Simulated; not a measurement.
In doubt: masses and optical values from hybrid runs of this build are listed as unsure, which bears on the screening that GW takes from such a start.

Rows from a G0W0 calculation on CsPbCl3 (Pm-3m) (G0W0 on HSE06, plane waves, PAW; 4×4×4 mesh, 965 empty bands, screening to 180 eV), in eV. Spin-orbit coupling is left out.

```csv
row,k,band,start,Σx,Σc at the solution,Vxc
A,"(-0.500, -0.500, -0.500)",v1,3.715,-20.374,0.488,-19.122
B,"(-0.500, -0.500, -0.500)",v2,0.930,-20.898,2.500,-17.506
C,"(-0.500, -0.500, -0.500)",c1,6.314,-7.650,-3.256,-11.231
```

Work out each quasiparticle level and how far it moved.

The quasiparticle equation reads E = start + Σx + Σc(E) − Vxc.

```
row  E (eV)  shift (eV)
  A   2.950      −0.765
  B   0.039      −0.892
  C   6.639      +0.325
```

The gap over the computed points goes from 2.60 eV to 3.69 eV.

Limits: not at the basis limit; no spin-orbit coupling.

Run time: 84 s on 1 × NVIDIA H100 80GB HBM3 (shared by up to 3 runs) with 3 threads of AMD EPYC 7R13 (Zen 3), shared host (G0W0, HSE06, CsPbCl3, 5 atoms, k-mesh 4×4×4, cutoff 420 eV, 965 empty bands, screening cutoff 180 eV, contour deformation).

[Paths, hosts, dates, memory and timing lines, banners, echoed tables and standing remarks are left out of the program output.]

[Logs are printed without paths, hosts, clocks, repeated set-up lines and the standing remarks that a program may print on its own settings, such as how far it seeks lower states.]

[Runs of the session that timed out or met a known fault of the program may be left out.]

[Cells called generated may have been cut or substituted from an entry of the Crystallography Open Database or the Materials Project.]

[Hosts, paths, dates, database ids (printed as entryN), source tags and the programs' standing remarks are cut or masked in the printed files.]
